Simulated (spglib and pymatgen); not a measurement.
Simulated powder pattern, Fe Kα, λ = 1.93735 Å (kinematic, ideal powder, no thermal factors, no anomalous dispersion; the 14 strongest lines at most, above 1 %, up to 2θ = 90°):

| 2θ (°) | I/Imax (%) |
|---|---|
| 17.11 | 100 |
| 30.96 | 5.1 |
| 38.26 | 13 |
| 42.46 | 25 |
| 44.09 | 11 |
| 48.78 | 6.0 |
| 52.07 | 18 |
| 54.84 | 11 |
| 55.45 | 11 |
| 56.79 | 7.7 |
| 58.91 | 29 |
| 66.63 | 11 |
| 78.07 | 5.8 |
| 84.89 | 6.7 |

### Question
To which candidate does the pattern belong?
(A) Ga(MoS2)4, R3m, hexagonal axes (No. 160), a = b = 6.9871 Å, c = 16.8367 Å, α = β = 90.00°, γ = 120.00°
(B) Li2WS4, I-42m (No. 121), a = b = 6.0828 Å, c = 10.4785 Å, α = β = γ = 90.00°
(C) Li(Mo3S4)2, R-3, hexagonal axes (No. 148), a = b = 9.3825 Å, c = 10.8882 Å, α = β = 90.00°, γ = 120.00°
(D) Rb(MoS)3, P6₃/m (No. 176), a = b = 9.0913 Å, c = 4.4270 Å, α = β = 90.00°, γ = 120.00°

### Answer
C, Li(Mo3S4)2, R-3, hexagonal axes (No. 148), a = b = 9.3825 Å, c = 10.8882 Å, α = β = 90.00°, γ = 120.00°

Other candidates: Li2WS4, DFT-relaxed, Materials Project mp-753195; Rb(MoS)3, DFT-relaxed, Materials Project mp-8117; Ga(MoS2)4, DFT-relaxed, Materials Project mp-559694.

Coordinates from mp-1103834 of the Materials Project (computed, not measured). By spglib and pymatgen, symprec 0.01 Å.
